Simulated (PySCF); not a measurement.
Gas-phase reaction: 2 AlCl2OH + 3 AlH = 2 AlHCl2 + 2 AlO + AlH3

Method: PySCF energies plus ideal-gas RRHO corrections (1 bar). † marks an energy on the PBE0/def2-TZVP geometry and frequencies; other levels use their own. Open shells (unrestricted): AlO (multiplicity 2); the rest are closed-shell singlets. AlCl2OH, AlHCl2, AlH3: computed as isolated molecules; such fragments, hydroxides, amides, oligomers or adducts are transient or little studied in the gas.

PBE/def2-SVP gives ΔH°(298 K) = 188 kJ.

### Question
What do PBE0/def2-SVP†, PBE0/def2-QZVP†, ωB97X-V/def2-TZVP† give?

### Answer
PBE0/def2-SVP†: 251 kJ; PBE0/def2-QZVP†: 242 kJ; ωB97X-V/def2-TZVP†: 250 kJ. For scale, ΔH°(298 K) is 188 kJ at this level, 275 kJ at ωB97M-V/def2-TZVP†, and runs from -193 to 295 kJ over the 14 levels computed († marks an energy on the PBE0/def2-TZVP geometry).
